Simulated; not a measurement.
Checking a run of the unnamed code on Ba3Nb (P1, 4 atoms in the cell). The aim is a self-consistent single point with DFT, PBE, plane waves, default PAW files.

Cell that was meant: a = 7.4491 Å, b = 7.4491 Å, c = 7.4491 Å, α = 135.46°, β = 135.46°, γ = 64.82°.

Part of the input:

Input for the unnamed code:
```yaml
basis:
  ecutwfc: 420.0
kpoints:
  mp_grid: { grid: [1, 1, 1] }
hamiltonian:
  xc: pbe
  pseudopotentials: { kind: paw }
```

Output (repeated stretches shortened):

```
WARN dft: RAYON_NUM_THREADS=1 ignored (pool sized by the plan → 1); use --threads N
Pseudopotentials: kind: paw
   [... lines left out ...]
Bands: 26, of which v1, the nominal top of the filled ones, is band 22 counted from 1 (21 counted from 0)
Symmetry: 1 space group operations
Space group: P1 (ITA 1), of the structure as read, at distance tolerance 5.9e-5 Å
k-points: 1
Initial density: superposition of atomic densities (neutral atoms: chi_scale 0, normalization atom), corrected by the library's trained network
Initial wavefunctions: pseudopotential atomic-orbital guess
Eigensolver: davidson
Functional: x = pbe(κ = 0.804, μ = 0.2195149727645171), c = pbe(β = 0.06672455060314922)
SCF iter   1: F=—  HF=-22399.773795 eV  |F-HF|=—  |Δ(HF+E_count)|=         —  Δρ=2.70e-2  dr2=2.60e0  ethr=1.77e-3  ⟨swp⟩=6.0  Hψ=121  notcnv=0
all-band conjugate gradients solve this SCF's bands
preconditioner: auto → Resta (q_TF=auto, 2.111 Å⁻¹)
SCF iter   2: F=—  HF=-22399.328825 eV  |F-HF|=—  |Δ(HF+E_count)|=   4.45e-1  S|Δr|=    0.00e0  Δρ=1.49e-2  dr2=1.10e0  ethr=1.77e-3  ⟨swp⟩=2.0  Hψ=37  notcnv=0
   [... lines left out ...]
SCF iter   9: F=—  HF=-22399.238607 eV  |F-HF|=—  |Δ(HF+E_count)|=   4.25e-6  S|Δr|=    0.00e0  Δρ=6.85e-5  dr2=2.61e-5  ethr=5.91e-8  ⟨swp⟩=2.0  Hψ=49  notcnv=0
SCF iter  10: F=—  HF=-22399.238606 eV  |F-HF|=—  |Δ(HF+E_count)|=   9.00e-7  S|Δr|=    0.00e0  Δρ=1.12e-5  dr2=3.93e-7  ethr=5.91e-8  ⟨swp⟩=2.0  Hψ=27  notcnv=0
SCF iter  11: F=-22399.238606 eV  HF=-22399.238606 eV  |F-HF|=3.55e-8  |Δ(HF+E_count)|=   1.38e-8  S|Δr|=    0.00e0  Δρ=5.46e-6  dr2=5.95e-8  ethr=2.33e-10  ⟨swp⟩=7.0  Hψ=132  notcnv=0
SCF 1 converged in 11 iterations: F = -22399.238606 eV  dr2 = 5.95e-8
Stability not checked (fill_not_monotonic)
Free energy (F): -22399.238606 eV
Internal energy: -22399.105193 eV  (E = F + TS)
E sigma→0 (E₀):  -22399.205253 eV
Entropy (-TS):   -0.133412 eV (-33.353 meV/atom)
Fermi energy:    6.803419 eV
--- Forces (eV/Å), atoms counted from 1 ---
  atom   1  Ba    -0.02614784     0.01405679    -0.02246743
  atom   2  Ba    -0.06357926     0.01078213     0.03640063
  atom   3  Ba     0.07012903    -0.05130694     0.02667268
  atom   4  Nb     0.01960739     0.02646959    -0.04059205
--- Stress (GPa, compression-positive) ---
       -8.761357       0.000788      -0.023341
        0.000788      -8.764331      -0.015480
       -0.023341      -0.015480      -5.027529
  P = ⅓ Tr σ = -7.5177 GPa (-75.177 kbar)
  The stress holds the Pulay correction. Without it, at fixed plane waves, as pw.x and ABINIT print it: P = -7.5212 GPa
```

Task: Is anything amiss in this input, and did it matter?

Result: The run is not sound. The fault is a single k-point for a small metallic cell. One k-point cannot sample the Fermi surface of a small cell. To fix it, use a converged k-point mesh. The run converged in 11 iterations without an error; against the sound input the free energy falls by 604 meV/atom, the pressure goes from -2.43 to -7.52 GPa and the largest force goes from 0.058 to 0.091 eV/Å.

An input that runs soundly differs in these lines (not the only fix; some lines may just follow from the change or write a value another way):
```diff
-  mp_grid: { grid: [1, 1, 1] }
+  mp_grid: { grid: [5, 5, 7] }
```

With that input, the run converged in 7 iterations: free energy E − TS (on the zero of these files) -22396.8230 eV; Fermi level (on the code's own zero) 6.91 eV; pressure -2.43 GPa; largest force (vector length) 0.058 eV/Å (DFT, PBE, plane waves, default PAW files).

On the sound input: the starting cell was generated: these elements placed on a structure prototype, without a prior relaxation; it need not be a known phase or ordering of this composition. Its atoms were displaced at random. Spin polarisation is off. The unnamed code's pressure includes its estimate of the finite-basis (Pulay) stress.
